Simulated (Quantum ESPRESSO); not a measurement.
## Quick settings and what they miss: H₂ (P-1, 2 atoms in the cell)

Self-consistent single point.

```yaml
crystal:
  lattice:
    - [-1.69154, 1.69154, 2.05848]
    - [1.69154, -1.69154, 2.05848]
    - [1.69154, 1.69154, -2.05848]
  atoms:
    - { symbol: H, position: [0.90499, 0.89529, 0.98239] }
    - { symbol: H, position: [0.09501, 0.10471, 0.01761] }
```

Method of the run: LDA (PZ), GBRV 1.5 ultrasoft (LDA) pseudopotentials (plane waves; Quantum ESPRESSO 7.5).

Base settings: ecutwfc = 40 Ry; ecutrho = 200 Ry; occupations = fixed; potentials = {H: h_lda_v1.4.uspp.F.UPF}; K_POINTS = automatic 9 9 9 1 1 1; nbnd = 7; conv_thr = 1e-08 Ry; mixing_beta = 0.7.

Tight run (finer mesh or higher cutoff; not a proven limit): ecutwfc: 40 Ry → 56 Ry; ecutrho: 200 Ry → 280 Ry; conv_thr: 1e-08 Ry → 7.3e-11 Ry; K_POINTS: automatic 9 9 9 1 1 1 → automatic 13 13 13 1 1 1. It gave top of the valence band (on the code's own zero) -7.74 eV; gap on the k-point mesh 7.95 eV; pressure 0.78 GPa; largest force (vector length) 0.864 eV/Å.

Quick runs, as changes from the base:
- A: the base itself
- B: ecutwfc: 40 Ry → 32 Ry; ecutrho: 200 Ry → 160 Ry; occupations: fixed → smearing; nbnd: 7 → default; K_POINTS: automatic 9 9 9 1 1 1 → automatic 2 2 2 1 1 1; smearing: default → cold; degauss: default → 0.019992 Ry
- C: ecutwfc: 40 Ry → 33 Ry; ecutrho: 200 Ry → 264 Ry; conv_thr: 1e-08 Ry → 7.3e-06 Ry; pseudopotentials: {H: h_lda_v1.4.uspp.F.UPF} → {H: H.pbe-rrkjus_psl.1.0.0.UPF}; K_POINTS: automatic 9 9 9 1 1 1 → automatic 3 3 3 1 1 1; input_dft: default → pbesol [PBEsol]
- D: ecutwfc: 40 Ry → 20 Ry; ecutrho: 200 Ry → 100 Ry; K_POINTS: automatic 9 9 9 1 1 1 → automatic 4 4 4 1 1 1
- E: ecutwfc: 40 Ry → 20 Ry; ecutrho: 200 Ry → 100 Ry; K_POINTS: automatic 9 9 9 1 1 1 → automatic 2 2 2 1 1 1
- F: ecutwfc: 40 Ry → 32 Ry; ecutrho: 200 Ry → 160 Ry; occupations: fixed → smearing; nbnd: 7 → default; K_POINTS: automatic 9 9 9 1 1 1 → automatic 6 6 6 1 1 1; smearing: default → fd; degauss: default → 0.0147 Ry

Dashes: energy of C, another energy zero.

Gaps are read on each run's own mesh, which may miss the band edges.

† marks runs with another functional, U, potentials or spin treatment: their distance from the tight run is not a convergence error alone.

The count of work is k-points × plane waves × bands × iterations; it is no time. 

The starting cell comes from a database of computed structures (which also holds hypothetical and non-ambient phases and stackings), without a prior relaxation at this level. Its atoms were displaced at random from the sites of space group no. 139. The shifted mesh does not hold Γ, so a gap read on it misses any band edge there.

| run | energy less tight (meV/atom) | pressure less tight (GPa) | largest miss in a force vector (eV/Å) | gap on the mesh less tight (eV) | count of work / tight |
|---|---|---|---|---|---|
| A | 0.0 | 0.00 | 0.000 | 0.028 | 0.17 |
| B | -37.6 | -1.12 | 0.238 | 2.353 | 0.00094 |
| C† | – | -1.20 | 0.685 | 0.809 | 0.0029 |
| D | 13.4 | -0.75 | 0.008 | 0.963 | 0.0054 |
| E | -23.9 | -1.86 | 0.227 | 2.353 | 0.00063 |
| F | 0.2 | -0.02 | 0.001 | 0.408 | 0.025 |

Among the runs at the tight run's level, the energy misses run from 0.0 to 37.6 meV/atom.

Left out of this page: 1 run of the series outside the window shown, repeating another row's setting, or not comparable.
